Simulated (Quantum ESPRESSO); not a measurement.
Field gradients of Cs2InSbBr6 from PBE PAW (JTH datasets; density from pw.x of a modified build of Quantum ESPRESSO, gradients reconstructed from it by a script). The input of pw.x:

```
&CONTROL
  calculation = 'scf'
  prefix = 'x'
  pseudo_dir = './pseudo'
  outdir = './out'
  tprnfor = .true.
/
&SYSTEM
  ibrav = 0
  nat = 10
  ntyp = 4
  ecutwfc = 40
  ecutrho = 160
  occupations = 'fixed'
  nbnd = 48
/
&ELECTRONS
  conv_thr = 1e-11
/
ATOMIC_SPECIES
Cs 132.905 Cs.GGA_PBE-JTH.UPF
In 114.818 In.GGA_PBE-JTH.UPF
Sb 121.760 Sb.GGA_PBE-JTH.UPF
Br 79.904 Br.GGA_PBE-JTH.UPF
CELL_PARAMETERS angstrom
    0.000000000000     5.917475000000     5.917475000000
    5.917475000000     0.000000000000     5.917475000000
    5.917475000000     5.917475000000     0.000000000000
ATOMIC_POSITIONS crystal
Cs     0.750000000000     0.750000000000     0.750000000000
Cs     0.250000000000     0.250000000000     0.250000000000
In     0.500000000000     0.500000000000     0.500000000000
Sb     0.000000000000     0.000000000000     0.000000000000
Br     0.760540000000     0.239460000000     0.239460000000
Br     0.239460000000     0.760540000000     0.760540000000
Br     0.239460000000     0.760540000000     0.239460000000
Br     0.760540000000     0.239460000000     0.760540000000
Br     0.239460000000     0.239460000000     0.760540000000
Br     0.760540000000     0.760540000000     0.239460000000
K_POINTS automatic
4 4 4 0 0 0
```
The geometry is a computed Materials Project entry, not a measured one. It is Cs2InSbBr6 in Fm-3m; whether this form has been observed was not checked. Stability against distortions was not tested.

Vzz is the sum of three terms, each taken along its main axis: the smooth valence density, the ions (nucleus and frozen core) with the augmentation charges of all other spheres, and the all-electron minus smooth density in the atom's own sphere. The split hangs on the datasets.  Cores are frozen. Against all-electron runs on small test molecules, this scheme's |Vzz| missed by −5 % on Br.

| site | smooth valence density | ions and other spheres | own sphere | Vzz (a.u.) |
|---|---|---|---|---|
| Br (atoms 5, 6, 7, 8, 9, 10) | -0.070 | 0.146 | (withheld) | (withheld) |

Q: Complete the blanks.

A: 
- Br (atoms 5, 6, 7, 8, 9, 10), own sphere: 2.760
- Br (atoms 5, 6, 7, 8, 9, 10), Vzz (a.u.): 2.836
